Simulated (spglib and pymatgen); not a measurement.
MgH₂: orthorhombic, a = 4.7219 Å, b = 9.3058 Å, c = 4.8703 Å, α = 90.00°, β = 90.00°, γ = 90.00°.

Problem. Give the spacings of the planes (0 1 -1) and (0 3 -1) and the angle between them.

Solution. d(0 1 -1) = 4.315 Å, d(0 3 -1) = 2.616 Å, angle between normals 29.9°; both lie in the zone [100].

Problem. Give the spacings of the planes (3 -2 3) and (211) and the angle between them.

Solution. d(3 -2 3) = 1.098 Å, d(211) = 2.071 Å, angle between normals 32.1°; both lie in the zone [-5 3 7].

Problem. Give the spacings of the planes (2 -1 -1) and (313) and the angle between them.

Solution. d(2 -1 -1) = 2.071 Å, d(313) = 1.122 Å, angle between normals 72.3°; both lie in the zone [-2 -9 5].

Structure: Materials Project mp-568441, relaxed with DFT. By spglib and pymatgen, symprec 0.01 Å.
